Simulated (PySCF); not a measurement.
Gas-phase reaction: 2 SiHF + F₂ = 2 SiHF₂

Energies from PySCF, thermal terms from the rigid-rotor harmonic-oscillator model, ideal gas at 1 bar. † marks an energy on the PBE0/def2-TZVP geometry and frequencies. MP2 freezes the core. Open shells (unrestricted): SiHF₂ (multiplicity 2); the rest are closed-shell singlets. SiHF, SiHF₂: computed as isolated molecules; such fragments, hydroxides, amides, oligomers or adducts are transient or little studied in the gas. MP2 isn't extrapolated to the basis-set limit; its ΔH°(298 K) is -863.2 kJ in def2-SVP and -922.5 kJ in def2-TZVPP. The harmonic model lacks anharmonicity and excited electronic states, which grow with temperature; levels with a mode under 35 cm⁻¹ are left out.

ΔH° and ΔS° at 298 K: M06-2X/def2-TZVP† -899 kJ, -136 J/K; MP2/def2-SVP† -863 kJ, -136 J/K; MP2/def2-TZVPP† -922 kJ, -136 J/K; PBE0/def2-SVP† -831 kJ, -136 J/K.

Problem. With the heat capacities included, give log10 K (1 bar) at 500, 800, 1200, 1400, 1600 K from M06-2X/def2-TZVP†, MP2/def2-SVP†, MP2/def2-TZVPP†, PBE0/def2-SVP†.

Solution. 
| T (K) | M06-2X/def2-TZVP† | MP2/def2-SVP† | MP2/def2-TZVPP† | PBE0/def2-SVP† |
|---|---|---|---|---|
| 500 | 86.8 | 83.1 | 89.3 | 79.7 |
| 800 | 51.6 | 49.3 | 53.1 | 47.2 |
| 1200 | 32.1 | 30.6 | 33.1 | 29.2 |
| 1400 | 26.6 | 25.2 | 27.5 | 24.0 |
| 1600 | 22.4 | 21.3 | 23.2 | 20.2 |
